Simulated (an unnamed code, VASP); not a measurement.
# OsF3 in two plane-wave programs

Aim: how closely do two programs agree when they are given the same cell, functional and k mesh? Of the first pair: The structure shown is the start of the unnamed-code relaxation below; VASP solves that cell, so the two are compared at the walk's first step.

Program: the unnamed code. Level of theory: plane waves, with VASP 6.6.1 beside it; LDA. Results are calculated unless marked as measured.

### Step 1. The starting structure

The cell holds 8 atoms: 2 Os and 6 F. Cell: a = 5.188 Å, b = 5.188 Å, c = 28.448 Å, α = 90.0°, β = 90.0°, γ = 120.0°. Vacuum lies along c. The height across the vacuum is the one that the program set for its solve, not the one typed.

### Step 2. The unnamed code: relaxation, LDA

The unnamed code runs on its default PAW (the set named soft_2) files.

The two programs are compared at the cell with which this relaxation starts, whose forces are those of its first step.

input.yaml reads:

```yaml
crystal:
  lattice:
    - [5.1875, 0.0, 0.0]
    - [-2.59375, 4.4925067821, 0.0]
    - [0.0, 0.0, 18.324]
  atoms:
    - { symbol: Os, position: [0.3333333333, 0.6666666667, 0.5] }
    - { symbol: Os, position: [0.6666666667, 0.3333333333, 0.5] }
    - { symbol: F, position: [0.36, 0.0, 0.5634141017] }
    - { symbol: F, position: [0.0, 0.36, 0.5634141017] }
    - { symbol: F, position: [0.64, 0.64, 0.5634141017] }
    - { symbol: F, position: [0.64, 0.0, 0.4365858983] }
    - { symbol: F, position: [0.0, 0.64, 0.4365858983] }
    - { symbol: F, position: [0.36, 0.36, 0.4365858983] }
  periodic: [true, true, false]
kpoints:
  mp_grid: { grid: [6, 6, 1] }
hamiltonian:
  xc: lda
scf:
  occupations: { method: fermi_dirac, width: 0.02 }
relax:
  f_tol: 0.01
  max_steps: 80
  cell: {}
```

Started as:

```
dft run input.yaml --threads 8 --pin off --max-ram 14745MiB --backend cpu --events-out ev --progress --plain --runs-dir out
```

Numbers of over 12 decimals in the logs are rounded to 6 here.

The log of the run:

```text
Warning: crystal.periodic: the lattice vector that does not repeat stood 0.000° off the slab's normal, 18.324 Å along it as the deck builds it. The run solves the slab on a vector along the normal, 28.448 Å long, with every atom where it was (on the deck's vector they left 16.00 Å outside them, and the widest stretch free of ions among them is 1.16 Å). A fractional position that the run reports is one of the run's ce [...]
crystal.periodic: the lattice vector that does not repeat stood 0.000° off the slab's normal, 18.324 Å along it as the deck builds it. The run solves the slab on a vector along the normal, 28.448 Å long, with every atom where it was (on the deck's vector they left 16.00 Å outside them, and the widest stretch free of ions among them is 1.16 Å). A fractional position that the run reports is one of the run's cell, which [...]
Engine: dft, aarch64-unknown-linux-gnu
Pseudopotentials: kind: paw
Pseudopotential: Os, paw, valence charge 16, recommended cutoff 420 eV (normal), Os.paw
Pseudopotential: F, paw, valence charge 7, recommended cutoff 420 eV (normal), F.paw
Functional definition: SPW92
  exchange = slater_x
  correlation = pw_c
Crystal: 8 atoms, lattice volume = 662.977 Å³
Basis set: ecut = 420 eV, 12953 PW (Γ)
Bands: 45, of which v1, the nominal top of the filled ones, is band 37 counted from 1 (36 counted from 0)
Symmetry: 12 space group operations
Space group: P-31m (ITA 162), of the structure as read, at distance tolerance 8.7e-5 Å
k-points: 7 of 36
Non-local potential: Os, projectors of the file, l = 0: 3, l = 1: 2, l = 2: 2, l = 3: 1
Non-local potential: F, projectors of the file, l = 0: 2, l = 1: 2, l = 2: 1
PAW form: soft (Blöchl's): semilocal exchange-correlation on the pseudo side does not see the compensation charge
PAW frozen core: Os, regenerated for the run's functional, and the local potential with it (the file was generated under x = pbe(κ = 0.804, μ = 0.219515), c = pbe(β = 0.066725))
PAW frozen core: F, regenerated for the run's functional, and the local potential with it (the file was generated under x = pbe(κ = 0.804, μ = 0.219515), c = pbe(β = 0.066725))
PAW one-centre angular grid: Os, 590 points (default); XC on 64 Gauss nodes
PAW one-centre angular grid: F, 110 points (default); XC on 64 Gauss nodes
[...]
SCF iter   3: F=—  HF=-26991.766764 eV  |F-HF|=—  |Δ(HF+E_count)|=   3.68e-6  Δρ=1.63e-5  dr2=7.95e-7  ethr=2.33e-8  ⟨swp⟩=2.7  Hψ=605  notcnv=0
SCF iter   4: F=—  HF=-26991.767126 eV  |F-HF|=—  |Δ(HF+E_count)|=   3.61e-4  Δρ=7.97e-6  dr2=2.42e-7  ethr=1.07e-9  ⟨swp⟩=3.4  Hψ=694  notcnv=0
SCF iter   5: F=-26991.767126 eV  HF=-26991.767126 eV  |F-HF|=1.17e-9  |Δ(HF+E_count)|=   4.75e-8  Δρ=1.89e-6  dr2=6.91e-9  ethr=1.81e-11  ⟨swp⟩=5.9  Hψ=1915  notcnv=0
SCF 11 converged in 5 iterations: F = -26991.767126 eV  dr2 = 6.91e-9
relax step  11: F+E_penalty+E_count = -26991.76712590 eV  Δ(F+E_penalty+E_count) = +9.021e-4 eV  max|allowed force component| = 6.277e-4 eV/Å  Δτ_max = 0.0032 Å  P = +0.006 N/m  Ω = 521.657 Å³  energy of the carried Pulay correction = +6.297e-3 eV  fix = [c, alpha, beta]  reactions: c +0.000 N/m  (5 SCF iters, dr2 threshold 1.34e-8 eV, accepted)
[...]
relax step  12: F+E_penalty+E_count = -26991.76031412 eV  Δ(F+E_penalty+E_count) = +6.812e-3 eV  max|allowed force component| = 6.991e-4 eV/Å  Δτ_max = 0.0000 Å  P = -0.051 N/m  Ω = 521.657 Å³  fix = [c, alpha, beta]  reactions: c -0.000 N/m  stress off target by 5.08e-2 N/m on what of the cell is left free  SCF on the basis re-selected at this cell (its energy is not comparable with the rows above)  (6 SCF iters)
[...]
relax step  13: F+E_penalty+E_count = -26991.76090020 eV  Δ(F+E_penalty+E_count) = -5.861e-4 eV  max|allowed force component| = 3.790e-4 eV/Å  Δτ_max = 0.0005 Å  P = -0.004 N/m  Ω = 521.226 Å³  energy of the carried Pulay correction = +5.619e-4 eV  fix = [c, alpha, beta]  reactions: c -0.000 N/m  (5 SCF iters, dr2 threshold 4.24e-9 eV, accepted)
[...]
relax step  14: F+E_penalty+E_count = -26991.76064694 eV  Δ(F+E_penalty+E_count) = +2.533e-4 eV  max|allowed force component| = 3.824e-4 eV/Å  Δτ_max = 0.0000 Å  P = -0.006 N/m  Ω = 521.226 Å³  fix = [c, alpha, beta]  reactions: c -0.000 N/m  stress off target by 6.07e-3 N/m on what of the cell is left free  SCF on the basis re-selected at this cell (its energy is not comparable with the rows above)  (5 SCF iters)
basis re-selected at this cell: Δ(F+E_penalty+E_count) = +2.533e-4 eV, ΔP = -0.002 N/m vs the last step (what re-selecting the basis moved, of the pressure what is left beyond the Pulay correction that the steps carried, after the strain that the cell walked since its last selection, with what the two solves' SCF thresholds leave and, on support functions, any second-order correction that the steps lacked; it is no m [...]
SCF converged after 5 iterations
Free energy (F): -26991.760647 eV
Harris-Foulkes:  -26991.760647 eV  (|F-HF|=7.64e-11)
Internal energy: -26991.760643 eV  (E = F + TS)
E sigma→0 (E₀):  -26991.760645 eV
Entropy (-TS):   -0.000004 eV (-0.000 meV/atom)
Fermi energy:    -5.815012 eV
--- Per-component energies (eV) ---
  E_band       = -1939.968498
  E_kinetic    = 2357.288742
  E_local      = -164139.407504  (includes V_loc(G=0)·N_el)
  E_nonlocal   = 464.018067
  E_hartree    = 80687.052516
  E_xc         = -991.348780
  E_vxc        = -1164.686425  (∫ρ·V_xc dr)
  E_paw        = -18618.700184  (= ΣΔE_a)
  E_vpaw       = -831.298539  (= ΣTr[D̂ρ^β])
  E_aug_tail   = 0.012148  (compensation charges beyond the density's cutoff)
  E_ewald      = 73247.919373
  E_core_change = 1.404978  (= ΣΔE_core)
  E_smearing   = -0.000004  (= −TS)
  E_closure    = 0.000000  (closes the sum)
  Σ components = -26991.760647   (vs F -26991.760647, Δ=0.00e0)
--- Forces (eV/Å), atoms counted from 1 ---
  atom   1  Os     0.00000000    -0.00000000     0.00000000
  atom   2  Os     0.00000000     0.00000000    -0.00000000
  atom   3  F      0.00016208     0.00000000    -0.00038239
  atom   4  F     -0.00008104     0.00014036    -0.00038239
  atom   5  F     -0.00008104    -0.00014036    -0.00038239
  atom   6  F     -0.00016208    -0.00000000     0.00038239
  atom   7  F      0.00008104    -0.00014036     0.00038239
  atom   8  F      0.00008104     0.00014036     0.00038239
  max |Σ_I F_I| component: 5.58e-18 eV/Å
--- 2D stress c σ (N/m, compression-positive) ---
       -0.006069       0.000000      -0.000000
        0.000000      -0.006069      -0.000000
       -0.000000      -0.000000      -0.000000
  P = ½ c Tr σ = -0.0061 N/m
--- Relaxed structure (11 steps of the walk, 10 accepted, 3 SCFs on fresh bases) ---
  F+E_penalty+E_count = -26991.76064694 eV   max|allowed force component| = 3.824e-4 eV/Å   (the final SCF, on the basis selected at the relaxed cell)
  cell:  # Å, volume = 521.2260 Å³
    - [4.599619, 0, 0]
    - [-2.299809, 3.983387, 0]
    - [0, 0, 28.448000]
  atoms:
    - { symbol: Os, position: [0.333333, 0.666667, 0.322061] }
    - { symbol: Os, position: [0.666667, 0.333333, 0.322061] }
    - { symbol: F, position: [0.350424, -7.722741712411089e-19, 0.369553] }
    - { symbol: F, position: [-2.7755575615628914e-17, 0.350424, 0.369553] }
    - { symbol: F, position: [0.649576, 0.649576, 0.369553] }
    - { symbol: F, position: [0.649576, -7.722741712411114e-19, 0.274569] }
    - { symbol: F, position: [5.551115123125783e-17, 0.649576, 0.274569] }
    - { symbol: F, position: [0.350424, 0.350424, 0.274569] }
```

Elapsed: 17 s, on 8 threads of Arm Neoverse V2, shared host; peak memory 1.2 GiB.

The column dr2 measures how far the density is from self-consistency, as an energy; F and HF (Harris–Foulkes) agree once it is small.

### Step 3. VASP: single point, LDA, start cell, pair 1

The same cell, functional (in two slightly different forms), mesh and smearing now go to VASP, with its own data sets.

Lines of VASP's logs that name or quote its potential files are left out.

INCAR reads:

```
SYSTEM = OsF3
PREC = Accurate
ENCUT = 520
EDIFF = 1E-06
NELM = 120
ISMEAR = -1
SIGMA = 0.02
LREAL = .FALSE.
ALGO = Normal
GGA = CA
NBANDS = 37
LASPH = .TRUE.
LORBIT = 11
LWAVE = .FALSE.
LCHARG = .FALSE.
ISIF = 2
LDIPOL = .TRUE.
IDIPOL = 3
DIPOL = 0.5 0.5 0.322
LVHAR = .TRUE.
GGA_COMPAT = .FALSE.
EFERMI = MIDGAP
NELMDL = -8
KPAR = 2
```

POSCAR reads:

```
OsF3
1.0
    5.1875000000      0.0000000000      0.0000000000
   -2.5937500000      4.4925070000      0.0000000000
    0.0000000000      0.0000000000     28.4480000000
Os F
2 6
Direct
    0.3333333704      0.6666667409      0.3220613048
    0.6666666296      0.3333332591      0.3220613048
    0.3600000000      0.0000000000      0.3629077615
    0.9999999421      0.3599998843      0.3629077615
    0.6399999466      0.6399998932      0.3629077615
    0.6400000000      0.0000000000      0.2812148481
    0.9999999466      0.6399998932      0.2812148481
    0.3599999421      0.3599998843      0.2812148481
```

KPOINTS reads:

```
Automatic mesh
0
Gamma
6 6 1
0 0 0
```

The projector-augmented-wave data sets are Os and F (LDA family, release 64).

Started as:

```
mpirun -np 2 vasp_std
```

The log of the run:

```text
[banner, memory and clock lines left out]
running    2 mpi-ranks, on    1 nodes
 distrk:  each k-point on    1 cores,    2 groups
 distr:  one band on    1 cores,    1 groups

 POSCAR found type information on POSCAR OsF
 POSCAR found :  2 types and       8 ions
 LDA part: xc-table for (Slater(with rela. corr.)+CA(PZ))
 , standard interpolation
 POSCAR, INCAR and KPOINTS ok, starting setup
 FFT: planning ... GRIDC
 FFT: planning ... GRID_SOFT
 FFT: planning ... GRID
 WAVECAR not read
 entering main loop
       N       E                     dE             d eps       ncg     rms          rms(c)
DAV:   1     0.606745494638E+03    0.60675E+03   -0.21962E+04   598   0.116E+03
DAV:   2     0.579231123847E+02   -0.54882E+03   -0.52984E+03   836   0.292E+02
DAV:   3    -0.499174258653E+02   -0.10784E+03   -0.10695E+03   660   0.147E+02
DAV:   4    -0.527570743239E+02   -0.28396E+01   -0.27799E+01   690   0.262E+01
DAV:   5    -0.528150494699E+02   -0.57975E-01   -0.57538E-01   630   0.353E+00
DAV:   6    -0.528165101830E+02   -0.14607E-02   -0.14522E-02   630   0.527E-01
DAV:   7    -0.528165434658E+02   -0.33283E-04   -0.33273E-04   617   0.811E-02
DAV:   8    -0.528165441971E+02   -0.73122E-06   -0.73096E-06   556   0.120E-02    0.553E+01
DAV:   9    -0.478076682193E+02    0.50089E+01   -0.24472E+01   662   0.325E+01    0.243E+01
DAV:  10    -0.476870872441E+02    0.12058E+00   -0.51868E+00   629   0.174E+01    0.162E+01
DAV:  11    -0.473728572511E+02    0.31423E+00   -0.10441E+00   724   0.770E+00    0.191E+00
DAV:  12    -0.473722312784E+02    0.62597E-03   -0.13246E-01   553   0.253E+00    0.274E+00
DAV:  13    -0.473732387974E+02   -0.10075E-02   -0.55876E-03   652   0.453E-01    0.151E+00
DAV:  14    -0.473724958356E+02    0.74296E-03   -0.24083E-03   639   0.319E-01    0.936E-01
DAV:  15    -0.473726646808E+02   -0.16885E-03   -0.68374E-04   631   0.152E-01    0.268E-01
DAV:  16    -0.473727655007E+02   -0.10082E-03   -0.87618E-05   636   0.602E-02    0.171E-01
DAV:  17    -0.473729571468E+02   -0.19165E-03   -0.55160E-05   601   0.358E-02    0.760E-03
DAV:  18    -0.473730536590E+02   -0.96512E-04   -0.26855E-05   629   0.225E-02    0.735E-02
DAV:  19    -0.473731217386E+02   -0.68080E-04   -0.81203E-06   572   0.112E-02    0.463E-02
DAV:  20    -0.473731476165E+02   -0.25878E-04   -0.35832E-06   548   0.808E-03    0.663E-03
DAV:  21    -0.473731525075E+02   -0.48910E-05   -0.76998E-07   420   0.520E-03    0.307E-03
DAV:  22    -0.473731547691E+02   -0.22616E-05   -0.14513E-07   384   0.199E-03    0.750E-03
DAV:  23    -0.473731560387E+02   -0.12696E-05   -0.56516E-08   339   0.106E-03    0.197E-03
DAV:  24    -0.473731569665E+02   -0.92780E-06   -0.64042E-08   389   0.104E-03
   1 F= -.47373157E+02 E0= -.47364608E+02  d E =-.170973E-01
```

From OUTCAR (step 3):

```text
ion  position               nearest neighbor table
   1  0.333  0.667  0.322-   3 2.03   6 2.03   7 2.03   5 2.03   4 2.03   8 2.03   2 3.00   2 3.00
                             2 3.00
   2  0.667  0.333  0.322-   6 2.03   3 2.03   7 2.03   5 2.03   4 2.03   8 2.03   1 3.00   1 3.00
                             1 3.00
   3  0.360  0.000  0.363-   1 2.03   2 2.03
   4  1.000  0.360  0.363-   2 2.03   1 2.03
   5  0.640  0.640  0.363-   2 2.03   1 2.03
   6  0.640  0.000  0.281-   2 2.03   1 2.03
   7  1.000  0.640  0.281-   2 2.03   1 2.03
   8  0.360  0.360  0.281-   2 2.03   1 2.03

  LATTYP: Found a hexagonal cell.
 ALAT       =     5.1875000000
 C/A-ratio  =     5.4839518072

 Subroutine GETGRP returns: Found 12 space group operations
 (whereof  6 operations were pure point group operations)

The static configuration has the point symmetry C_3v.
 The point group associated with its full space group is D_3d.

 Found      7 irreducible k-points:

   k-points           NKPTS =      7   k-points in BZ     NKDIM =      7   number of bands    NBANDS=     37

   dimension x,y,z NGX =    40 NGY =   40 NGZ =  216
   dimension x,y,z NGXF=    80 NGYF=   80 NGZF=  432

   ENCUT  =  520.0 eV  38.22 Ry    6.18 a.u.   9.65  9.65 52.89*2*pi/ulx,y,z

   NELECT =      58.0000    total number of electrons

 k-points in reciprocal lattice and weights: Automatic mesh
   0.00000000  0.00000000  0.00000000       0.028
   0.16666667  0.00000000  0.00000000       0.167
   0.33333333 -0.00000000  0.00000000       0.167
   0.50000000  0.00000000  0.00000000       0.083
   0.16666667  0.16666667  0.00000000       0.167
   0.33333333  0.16666667  0.00000000       0.333
   0.33333333  0.33333333  0.00000000       0.056

 dipolmoment           0.000000      0.000000     -0.000007 electrons x Angstroem

 average (electrostatic) potential at core
       1 -58.0368       2 -58.0368       3 -85.5972       4 -85.5972       5 -85.5972
       6 -85.5971       7 -85.5971       8 -85.5971

 E-fermi :  -4.8351

 k-point     1 :       0.0000    0.0000    0.0000
  band No.  band energies     occupation
    ...
     26      -5.4211      2.00000
     27      -5.4211      2.00000
     28      -5.3216      2.00000
     29      -5.2019      2.00000
     30      -5.2019      2.00000
     31      -2.4891      0.00000
     32      -2.4891      0.00000
     33      -2.4739      0.00000
     34      -2.4739      0.00000
     35      -2.2715      0.00000
    ...

 k-point     2 :       0.1667    0.0000    0.0000
  band No.  band energies     occupation
    ...
     26      -5.6339      2.00000
     27      -5.4471      2.00000
     28      -5.1985      2.00000
     29      -5.0809      1.99999
     30      -5.0260      1.99986
     31      -2.6287      0.00000
     32      -2.5852      0.00000
     33      -2.4406      0.00000
     34      -2.4327      0.00000
     35      -1.9117      0.00000
    ...

 k-point     3 :       0.3333   -0.0000    0.0000
  band No.  band energies     occupation
    ...
     25      -5.9175      2.00000
     26      -5.8172      2.00000
     27      -5.4889      2.00000
     28      -5.2000      2.00000
     29      -4.8958      1.90818
     30      -4.7873      0.16776
     31      -2.8221      0.00000
     32      -2.6969      0.00000
     33      -2.4242      0.00000
     34      -2.4094      0.00000
    ...

  Total       -3.9005604     -3.9005608     -0.8687207      0.0000000      0.0000000      0.0000000
  in kB       -9.4262506     -9.4262515     -2.0993854      0.0000000      0.0000000      0.0000000
  external PRESSURE =      -6.9839625 kB  Pullay stress =       0.0000000 kB

  energy-cutoff  :      520.00
  volume of cell :      662.98
      direct lattice vectors                 reciprocal lattice vectors
     5.187500000  0.000000000  0.000000000     0.192771084  0.111296432  0.000000000
    -2.593750000  4.492507000  0.000000000     0.000000000  0.222592864  0.000000000
     0.000000000  0.000000000 28.448000000     0.000000000  0.000000000  0.035151856

 POSITION                                       TOTAL-FORCE (eV/Angst)
 -----------------------------------------------------------------------------------
     -0.00000      2.99501      9.16200         0.000000      0.000000     -0.000000
      2.59375      1.49750      9.16200         0.000000     -0.000000      0.000000
      1.86750      0.00000     10.32400        -0.377232     -0.000000     -0.081565
      4.25375      1.61730     10.32400         0.188616     -0.326692     -0.081565
      1.66000      2.87520     10.32400         0.188616      0.326692     -0.081565
      3.32000      0.00000      8.00000         0.377232      0.000000      0.081565
      3.52750      2.87520      8.00000        -0.188616      0.326692      0.081565
      0.93375      1.61730      8.00000        -0.188616     -0.326692      0.081565
 -----------------------------------------------------------------------------------
    total drift:                                0.000001      0.003741      0.000761

  FREE ENERGIE OF THE ION-ELECTRON SYSTEM (eV)
  ---------------------------------------------------
  free  energy   TOTEN  =       -47.3731569665 eV

  energy  without entropy=      -47.3560596634  energy(sigma->0) =      -47.36460831

 vacuum level on the upper side and lower side of the slab         1.304         1.304

 total charge
# of ion       s       p       d       tot
------------------------------------------
    1        0.434   0.562   6.147   7.143
    2        0.434   0.562   6.147   7.143
    3        1.731   4.297   0.000   6.028
    4        1.731   4.297   0.000   6.028
    5        1.731   4.297   0.000   6.028
    6        1.731   4.297   0.000   6.028
    7        1.731   4.297   0.000   6.028
    8        1.731   4.297   0.000   6.028
--------------------------------------------------
tot         11.253  26.908  12.293  50.455

[... 3 further parts left out ...]
```

This run has no spin polarisation, so a moment on Os, if there is one, isn't seen.

(Continued in part 2 of 2.)

[Lines on the potential files, build, host, timing and source positions are cut from VASP's logs without a mark.]

[Logs are printed without paths, hosts, clocks, repeated set-up lines and the standing remarks that a program may print on its own settings, such as how far it seeks lower states.]

[Hosts, paths, dates, database ids (printed as entryN), source tags and the programs' standing remarks are cut or masked in the printed files.]

[VASP runs that did not converge can be left out without a line of their own.]
